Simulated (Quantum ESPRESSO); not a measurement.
Field gradients of Rb2TlInF6 from the PAW reconstruction of the field gradient on a scalar-relativistic PBE ground state (a modified build of Quantum ESPRESSO, JTH datasets), 22.5 Ha, k-mesh 4×4×4 through Γ:

```
InRb2TlF6
1.0
    0.00000     4.76250     4.76250
    4.76250     0.00000     4.76250
    4.76250     4.76250     0.00000
Rb Tl In F
2 1 1 6
Direct
  0.75000   0.75000   0.75000
  0.25000   0.25000   0.25000
  0.00000   0.00000   0.00000
  0.50000   0.50000   0.50000
  0.72159   0.27841   0.27841
  0.27841   0.72159   0.72159
  0.27841   0.72159   0.27841
  0.72159   0.27841   0.72159
  0.27841   0.27841   0.72159
  0.72159   0.72159   0.27841
```
The geometry is a computed Materials Project entry, not a measured one. It is Rb2TlInF6 in Fm-3m; whether this form has been observed was not checked. Stability against distortions was not tested.

Vzz is the sum of three terms, each taken along its main axis: the smooth valence density, the ions (nucleus and frozen core) with the augmentation charges of all other spheres, and the all-electron minus smooth density in the atom's own sphere. The split hangs on the datasets.  Cores are frozen. Against all-electron runs on small test molecules, this scheme's |Vzz| missed by −6 to +4 % (−29 % in KF) on F.

```json
[
 {"site": "F (atoms 5, 6, 7, 8, 9, 10)", "smooth valence density": "-0.136", "ions and other spheres": "0.287", "own sphere": "?", "Vzz (a.u.)": "?"}
]
```

Q: What belongs in the gaps?

A: 
- F (atoms 5, 6, 7, 8, 9, 10), own sphere: 0.687
- F (atoms 5, 6, 7, 8, 9, 10), Vzz (a.u.): 0.838
